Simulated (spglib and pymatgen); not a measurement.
# Sr(DyS$_{2}$)$_{2}$ structure problem

Sr(DyS2)2: orthorhombic, a = 12.0109 Å, b = 3.9883 Å, c = 14.3241 Å, α = 90.00°, β = 90.00°, γ = 90.00°.

Question: Give the spacings of the planes (-1 -1 3) and (1 -2 1) and the angle between them.

Answer: d(-1 -1 3) = 2.966 Å, d(1 -2 1) = 1.949 Å, angle between normals 39.5°; both lie in the zone [543].

Question: Compute d for (120) and (-1 2 3) and their interplanar angle.

Answer: d(120) = 1.967 Å, d(-1 2 3) = 1.819 Å, angle between normals 29.0°; both lie in the zone [6 -3 4].

Question: Give the spacings of the planes (011) and (2 -1 0) and the angle between them.

Answer: d(011) = 3.842 Å, d(2 -1 0) = 3.322 Å, angle between normals 143.4°; both lie in the zone [1 2 -2].

Coordinates from mp-980666 of the Materials Project (computed, not measured). (spglib and pymatgen; tolerance 0.01 Å.)
